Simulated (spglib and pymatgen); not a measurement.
TlPO3: a form to analyse

An unreduced description of a crystal follows.

```yaml
crystal:
  lattice:
    - [-9.05832, -6.73694, -10.52943]
    - [-1.08573, 0.98742, -10.62626]
    - [12.20808, 3.41018, 4.48400]
  atoms:
    - { symbol: O, position: [0.71658, 0.18936, 0.35212] }
    - { symbol: O, position: [0.21546, 0.69530, 0.96949] }
    - { symbol: O, position: [0.30342, 0.50062, 0.75022] }
    - { symbol: O, position: [0.80342, 0.07134, 0.75022] }
    - { symbol: O, position: [0.36578, 0.04016, 0.81258] }
    - { symbol: O, position: [0.18336, 0.22278, 0.52694] }
    - { symbol: O, position: [0.37654, 0.34613, 0.20485] }
    - { symbol: O, position: [0.57514, 0.72890, 0.21068] }
    - { symbol: O, position: [0.87654, 0.53422, 0.20485] }
    - { symbol: O, position: [0.07514, 0.76008, 0.21068] }
    - { symbol: O, position: [0.89940, 0.00674, 0.63816] }
    - { symbol: O, position: [0.68588, 0.86350, 0.92464] }
    - { symbol: O, position: [0.21658, 0.15818, 0.35212] }
    - { symbol: O, position: [0.02964, 0.76958, 0.35795] }
    - { symbol: O, position: [0.33928, 0.88339, 0.59331] }
    - { symbol: O, position: [0.19228, 0.96832, 0.03586] }
    - { symbol: O, position: [0.69228, 0.11156, 0.03586] }
    - { symbol: O, position: [0.68336, 0.36602, 0.52694] }
    - { symbol: O, position: [0.18588, 0.11796, 0.92464] }
    - { symbol: O, position: [0.39940, 0.26120, 0.63816] }
    - { symbol: O, position: [0.86578, 0.46944, 0.81258] }
    - { symbol: O, position: [0.71546, 0.27185, 0.96949] }
    - { symbol: O, position: [0.83928, 0.45994, 0.59331] }
    - { symbol: O, position: [0.52964, 0.95767, 0.35795] }
    - { symbol: P, position: [0.14837, 0.30240, 0.40682] }
    - { symbol: P, position: [0.02365, 0.92712, 0.84754] }
    - { symbol: P, position: [0.39753, 0.92782, 0.15598] }
    - { symbol: P, position: [0.52365, 0.30170, 0.84754] }
    - { symbol: P, position: [0.89137, 0.36784, 0.71526] }
    - { symbol: P, position: [0.64837, 0.23626, 0.40682] }
    - { symbol: P, position: [0.89753, 0.86168, 0.15598] }
    - { symbol: P, position: [0.39137, 0.99326, 0.71526] }
    - { symbol: Tl, position: [0.15709, 0.44790, 0.78140] }
    - { symbol: Tl, position: [0.76329, 0.84170, 0.28140] }
    - { symbol: Tl, position: [0.71717, 0.38782, 0.28140] }
    - { symbol: Tl, position: [0.32337, 0.78162, 0.78140] }
    - { symbol: Tl, position: [0.65709, 0.44790, 0.78140] }
    - { symbol: Tl, position: [0.21717, 0.88782, 0.28140] }
    - { symbol: Tl, position: [0.26329, 0.34170, 0.28140] }
    - { symbol: Tl, position: [0.82337, 0.78162, 0.78140] }
```

Question: Determine the space group and list the independent atoms.

Answer: Tetragonal, point group -42m, Pearson symbol tP40; the primitive cell holds 40 atoms. Sites, in one of the equivalent choices of origin:

Space group P-42₁c (No. 114); a = b = 7.5852 Å, c = 11.1012 Å, α = β = γ = 90.00°

```json
[
 {"atom": "Tl", "site": "4c", "symmetry": "2..", "x": "0.0000", "y": "0.0000", "z": "0.1669"},
 {"atom": "Tl", "site": "4d", "symmetry": "2..", "x": "0.5000", "y": "0.0000", "z": "0.2269"},
 {"atom": "P", "site": "8e", "symmetry": "1", "x": "0.2204", "y": "0.1542", "z": "0.4673"},
 {"atom": "O", "site": "8e", "symmetry": "1", "x": "0.3058", "y": "0.1177", "z": "0.0371"},
 {"atom": "O", "site": "8e", "symmetry": "1", "x": "0.1990", "y": "0.2302", "z": "0.3444"},
 {"atom": "O", "site": "8e", "symmetry": "1", "x": "0.3011", "y": "0.4444", "z": "0.0524"}
]
```

Structure: Materials Project mp-27144, relaxed with DFT. (spglib and pymatgen; tolerance 0.01 Å.)
